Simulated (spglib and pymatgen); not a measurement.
```cif
data_Ba6Ir4Li2O18
_chemical_formula_sum 'Ba6 Li2 Ir4 O18'
_space_group_name_H-M_alt 'P63/mmc'
_space_group_IT_number 194
_space_group_name_Hall '-P 6c 2c'
_cell_length_a 5.81239
_cell_length_b 5.81239
_cell_length_c 14.37644
_cell_angle_alpha 90.000
_cell_angle_beta 90.000
_cell_angle_gamma 120.000
loop_
_atom_site_label
_atom_site_type_symbol
_atom_site_symmetry_multiplicity
_atom_site_Wyckoff_symbol
_atom_site_fract_x
_atom_site_fract_y
_atom_site_fract_z
_atom_site_occupancy
Ba1 Ba 4 f 0.66667 0.33333 0.08539 1
Ba2 Ba 2 b 0.00000 0.00000 0.25000 1
Li1 Li 2 a 0.00000 0.00000 0.00000 1
Ir1 Ir 4 f 0.33333 0.66667 0.15422 1
O1 O 12 k 0.17304 0.34608 0.08421 1
O2 O 6 h 0.03086 0.51543 0.25000 1
```

### Question
Compute the powder pattern for Cu Kα radiation (λ = 1.54184 Å).

### Answer
Simulated powder pattern, Cu Kα, λ = 1.54184 Å (kinematic, ideal powder, no thermal factors, no anomalous dispersion; the 30 strongest lines at most, above 1 %, up to 2θ = 90°):

```
2θ (°)  I/Imax (%)          hkl
------  ----------  -----------
12.31          9.8       (0002)
17.62           26   (1 0 -1 0)
18.68           40   (1 0 -1 1)
21.55          8.4   (1 0 -1 2)
24.77          9.1       (0004)
25.67          9.2   (1 0 -1 3)
30.56           40   (1 0 -1 4)
30.77          100   (1 1 -2 0)
33.25          5.9   (1 1 -2 2)
35.97           41   (1 0 -1 5)
37.88          7.8   (2 0 -2 2)
39.89           16   (1 1 -2 4)
40.48          9.5   (2 0 -2 3)
43.92           25   (2 0 -2 4)
47.83          8.0   (1 0 -1 7)
48.04           24   (2 0 -2 5)
48.25          5.5   (2 1 -3 1)
54.58           16   (2 1 -3 4)
54.70           20   (3 0 -3 0)
57.96          6.7   (2 0 -2 7)
58.14           23   (2 1 -3 5)
60.84          9.6   (1 0 -1 9)
64.08           18   (2 2 -4 0)
67.06          6.9   (2 1 -3 7)
69.73          9.2   (2 0 -2 9)
72.65          7.3   (3 1 -4 4)
75.74           10   (3 1 -4 5)
78.12          9.3   (2 1 -3 9)
88.22          7.1  (1 1 -2 12)
89.15           11   (4 1 -5 0)
```

Structure: Materials Project mp-554837, relaxed with DFT. By spglib and pymatgen, symprec 0.01 Å.
